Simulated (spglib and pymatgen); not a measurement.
Space group Cmcm (No. 63); a = 7.362 Å, b = 6.394 Å, c = 8.688 Å, α = β = γ = 90.00°

```
atom  site  symmetry       x       y       z
----  ----  --------  ------  ------  ------
Al      8e       2..  0.3233  0.0000  0.0000
Al      8f       m..  0.0000  0.1473  0.0988
Al      8g       ..m  0.3179  0.2914  0.2500
Fe      4c       m2m  0.0000  0.4617  0.2500
```

Task: Expand the sites to the full conventional cell.

Result: 28 atoms, in fractional coordinates:

```
atom       x       y       z
----  ------  ------  ------
Al    0.1767  0.5000  0.0000
Al    0.1767  0.5000  0.5000
Al    0.3233  0.0000  0.0000
Al    0.3233  0.0000  0.5000
Al    0.6767  0.0000  0.0000
Al    0.6767  0.0000  0.5000
Al    0.8233  0.5000  0.0000
Al    0.8233  0.5000  0.5000
Al    0.0000  0.1473  0.0988
Al    0.0000  0.1473  0.4012
Al    0.0000  0.8527  0.5988
Al    0.0000  0.8527  0.9012
Al    0.5000  0.3527  0.5988
Al    0.5000  0.3527  0.9012
Al    0.5000  0.6473  0.0988
Al    0.5000  0.6473  0.4012
Al    0.1821  0.2086  0.7500
Al    0.1821  0.7914  0.2500
Al    0.3179  0.2914  0.2500
Al    0.3179  0.7086  0.7500
Al    0.6821  0.2914  0.2500
Al    0.6821  0.7086  0.7500
Al    0.8179  0.2086  0.7500
Al    0.8179  0.7914  0.2500
Fe    0.0000  0.4617  0.2500
Fe    0.0000  0.5383  0.7500
Fe    0.5000  0.0383  0.7500
Fe    0.5000  0.9617  0.2500
```

Coordinates from mp-570001 of the Materials Project (computed, not measured). By spglib and pymatgen, symprec 0.01 Å.
